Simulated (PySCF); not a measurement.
Computed properties of Al(AsH2)(F)(OMe) (CH₅AlAsFO), SMILES [F][Al]([AsH2])[O]C

CH5AlAsFO, SMILES C[O][Al]([F])[AsH2]. Geometry optimised at B3LYP-D3(BJ)/def2-SVP. The structure was generated by enumeration; whether it is a known compound was not checked. The values are those of a single conformer. All values are computed for the isolated molecule unless a solvent is named; none is compared with measurement here.

**Structure.** All 24 harmonic modes at B3LYP-D3(BJ)/def2-SVP (PySCF) are real, so it is a minimum. With heavy atoms numbered as in [Al:1]([AsH2:2])([F:5])[O:6][CH3:7], the shortest bond between them is O6–C7 at 1.399 Å and the longest Al1–As2 at 2.416 Å.

**Vibrations.** The strongest infrared lines (harmonic, unscaled, degenerate partners summed) lie at 1241 cm⁻¹ (408 km/mol, O 55 %, C 30 %, H 10 %), 2988 cm⁻¹ (109 km/mol, H 98 %), 877 cm⁻¹ (108 km/mol, Al 48 %, F 44 %). The softest mode is at 63 cm⁻¹ and the zero-point energy is 37.8 kcal/mol.

**Electronic structure.** HF/def2-TZVP (PySCF) places the frontier levels at -9.97 and 2.18 eV, a gap of 12.15 eV, and gives a dipole moment of 1.28 D and a mean polarisability of 66.1 bohr³. PBE/def2-TZVP (PySCF) at the same geometry gives -6.62 and -1.46 eV, so its gap is 6.99 eV narrower. An orbital gap is neither the optical nor the fundamental gap.

**Excitations.** TDA-B3LYP/def2-SVPD (PySCF) has S1 at 5.67 eV (219 nm, f = 0.116, bright); the most intense of the 10 singlets computed lies at 6.40 eV (f = 0.20). T1 (TDA) is at 4.91 eV, 0.76 eV under S1. TDA-PBE/def2-SVPD (PySCF) puts S1 at 5.31 eV. No vertical singlet excitation falls in the visible range (under 3.1 eV).

**NMR.** GIAO shifts at HF/pcSseg-1 (PySCF) (non-relativistic, atoms alike by connectivity averaged): ¹³C at 51.6 ppm against TMS; ¹H from 1.6 to 4.0 ppm against TMS; ¹⁹F at -122.0 ppm against CFCl3.
